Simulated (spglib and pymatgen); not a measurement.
Space group I4/mmm (No. 139); a = 5.004 Å, b = 5.004 Å, c = 45.763 Å, α = 90.00°, β = 90.00°, γ = 90.00°

| atom | site | symmetry | x | y | z |
|---|---|---|---|---|---|
| Ba | 4e | 4mm | 0.0000 | 0.0000 | 0.2890 |
| Ba | 4e | 4mm | 0.0000 | 0.0000 | 0.3925 |
| Ba | 2b | 4/mmm | 0.0000 | 0.0000 | 0.5000 |
| Hf | 4e | 4mm | 0.0000 | 0.0000 | 0.1662 |
| Hf | 4e | 4mm | 0.0000 | 0.0000 | 0.0553 |
| S | 4e | 4mm | 0.0000 | 0.0000 | 0.1098 |
| S | 8g | 2mm. | 0.0000 | 0.5000 | 0.1634 |
| S | 8g | 2mm. | 0.0000 | 0.5000 | 0.0548 |
| S | 4e | 4mm | 0.0000 | 0.0000 | 0.2205 |
| S | 2a | 4/mmm | 0.0000 | 0.0000 | 0.0000 |

Task: Expand the sites to the full conventional cell.

Result: 44 atoms, in fractional coordinates:

| atom | x | y | z |
|---|---|---|---|
| Ba | 0.0000 | 0.0000 | 0.2890 |
| Ba | 0.0000 | 0.0000 | 0.7110 |
| Ba | 0.5000 | 0.5000 | 0.2110 |
| Ba | 0.5000 | 0.5000 | 0.7890 |
| Ba | 0.0000 | 0.0000 | 0.3925 |
| Ba | 0.0000 | 0.0000 | 0.6075 |
| Ba | 0.5000 | 0.5000 | 0.1075 |
| Ba | 0.5000 | 0.5000 | 0.8925 |
| Ba | 0.0000 | 0.0000 | 0.5000 |
| Ba | 0.5000 | 0.5000 | 0.0000 |
| Hf | 0.0000 | 0.0000 | 0.1662 |
| Hf | 0.0000 | 0.0000 | 0.8338 |
| Hf | 0.5000 | 0.5000 | 0.3338 |
| Hf | 0.5000 | 0.5000 | 0.6662 |
| Hf | 0.0000 | 0.0000 | 0.0553 |
| Hf | 0.0000 | 0.0000 | 0.9447 |
| Hf | 0.5000 | 0.5000 | 0.4447 |
| Hf | 0.5000 | 0.5000 | 0.5553 |
| S | 0.0000 | 0.0000 | 0.1098 |
| S | 0.0000 | 0.0000 | 0.8902 |
| S | 0.5000 | 0.5000 | 0.3902 |
| S | 0.5000 | 0.5000 | 0.6098 |
| S | 0.0000 | 0.5000 | 0.1634 |
| S | 0.0000 | 0.5000 | 0.3366 |
| S | 0.0000 | 0.5000 | 0.6634 |
| S | 0.0000 | 0.5000 | 0.8366 |
| S | 0.5000 | 0.0000 | 0.1634 |
| S | 0.5000 | 0.0000 | 0.3366 |
| S | 0.5000 | 0.0000 | 0.6634 |
| S | 0.5000 | 0.0000 | 0.8366 |
| S | 0.0000 | 0.5000 | 0.0548 |
| S | 0.0000 | 0.5000 | 0.4452 |
| S | 0.0000 | 0.5000 | 0.5548 |
| S | 0.0000 | 0.5000 | 0.9452 |
| S | 0.5000 | 0.0000 | 0.0548 |
| S | 0.5000 | 0.0000 | 0.4452 |
| S | 0.5000 | 0.0000 | 0.5548 |
| S | 0.5000 | 0.0000 | 0.9452 |
| S | 0.0000 | 0.0000 | 0.2205 |
| S | 0.0000 | 0.0000 | 0.7795 |
| S | 0.5000 | 0.5000 | 0.2795 |
| S | 0.5000 | 0.5000 | 0.7205 |
| S | 0.0000 | 0.0000 | 0.0000 |
| S | 0.5000 | 0.5000 | 0.5000 |

The structure is the DFT-relaxed one (GGA, GGA+U or r2SCAN) of Materials Project entry mp-557032. (spglib and pymatgen; tolerance 0.01 Å.)
